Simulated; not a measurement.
Gas-phase reaction in SMILES: CCC[C@H](C)O → CCC[C@H](C)[O] + H atom (the H-O bond at the site shown breaks; other sites are not compared here)
Each molecule is optimised on its own at B3LYP-D3(BJ)/def2-TZVP, one conformer each, not searched for the lowest. Frequencies are from the program.

Property: bond dissociation energy (enthalpy at 298 K, with B3LYP-D3(BJ) rigid-rotor harmonic-oscillator terms), in eV. Correlated levels leave the core frozen unless marked. Open shells are spin-unrestricted. No spin-orbit coupling. Non-relativistic. CBS(X,Y): correlation extrapolated as X^-3; Hartree-Fock from the larger set. The bracket is a focal-point correction in the basis named.

| level | program | bond dissociation energy (eV) |
|---|---|---|
| LC-wPBE-D3(BJ)/def2-TZVPD | unnamed code + dftd3 | 4.36 |
| LC-wPBE-D4/def2-TZVPD | unnamed code + dftd4 | 4.37 |
| B2GP-PLYP-D3(BJ)/def2-TZVPD | unnamed code + dftd3 | ? |
| B2PLYP-D3(BJ)/def2-TZVPD | unnamed code + dftd3 | 4.43 |
| CCSD/cc-pVDZ | unnamed code | ? |
| RI-MP2/CBS(cc-pVTZ,cc-pVQZ)+[CCSD(T)-MP2]/cc-pVTZ | unnamed code | ? |

**Question.** What belongs in the gaps?

**Answer.** 
- B2GP-PLYP-D3(BJ)/def2-TZVPD, bond dissociation energy (eV): 4.45
- CCSD/cc-pVDZ, bond dissociation energy (eV): 4.21
- RI-MP2/CBS(cc-pVTZ,cc-pVQZ)+[CCSD(T)-MP2]/cc-pVTZ, bond dissociation energy (eV): 4.65
